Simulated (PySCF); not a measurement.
Gas-phase reaction: ZnH2 + 2 F ⇌ ZnF2 + H2

Energies from PySCF, thermal terms from the rigid-rotor harmonic-oscillator model, ideal gas at 1 bar. † marks an energy on the PBE0/def2-TZVP geometry and frequencies; other levels use their own. MP2 and CCSD(T) freeze the core. 6-31G* has spherical d functions here. Open shells (unrestricted): F (multiplicity 2, electronic degeneracy 6); the rest are closed-shell singlets. Spin-orbit splitting is ignored; it lowers the true energy and changes the entropy of F. Zn: all electrons, no relativistic terms. ZnH2: computed as isolated molecules; such fragments, hydroxides, amides, oligomers or adducts are transient or little studied in the gas. MP2 isn't extrapolated to the basis-set limit; its ΔH°(298 K) is -796.6 kJ in def2-SVP and -838.9 kJ in def2-TZVPP. CCSD(T) isn't extrapolated to the basis-set limit; its ΔH°(298 K) is -739.5 kJ in def2-SVP and -779.3 kJ in def2-TZVPP. The harmonic model lacks anharmonicity and excited electronic states, which grow with temperature; levels with a mode under 35 cm⁻¹ are left out.

```
level              ΔE electronic, kJ  ΔH°(298 K), kJ  ΔS°(298 K), J/K  ΔG°(1000 K), kJ
-----------------  -----------------  --------------  ---------------  ---------------
BLYP/def2-TZVP†                 -817            -811             -138             -673
CCSD(T)/def2-SVP†               -745            -739             -138             -602
HF/6-31G*                       -579            -570             -139             -431
MP2/def2-SVP†                   -802            -797             -138             -659
PBE/def2-TZVP†                  -830            -824             -138             -686
PBE0/def2-SVP†                  -763            -758             -138             -620
```
ΔH° is lowest at PBE/def2-TZVP† and highest at HF/6-31G*. No reference value is set beside these.
